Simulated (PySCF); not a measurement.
Gas-phase reaction: 3 BCl + 3 BrCl = BBr3 + 2 BCl3

Computed with PySCF and rigid-rotor harmonic-oscillator thermochemistry at 1 bar. † marks an energy on the PBE0/def2-TZVP geometry and frequencies. MP2 and CCSD(T) freeze the core. All species are closed-shell singlets. Br: all electrons, no relativistic terms. MP2 isn't extrapolated to the basis-set limit. CCSD(T) isn't extrapolated to the basis-set limit.

PBE0/def2-QZVP† gives ΔH°(298 K) = -1661 kJ.

Task: What do CCSD(T)/def2-SVP†, CCSD(T)/def2-TZVPP†, MP2/def2-TZVPP† give?

Result: CCSD(T)/def2-SVP†: -1675 kJ; CCSD(T)/def2-TZVPP†: -1601 kJ; MP2/def2-TZVPP†: -1743 kJ. For scale, ΔH°(298 K) is -1661 kJ at this level, -1621 kJ at ωB97M-V/def2-TZVP†, and runs from -1827 to -1334 kJ over the 20 levels computed.
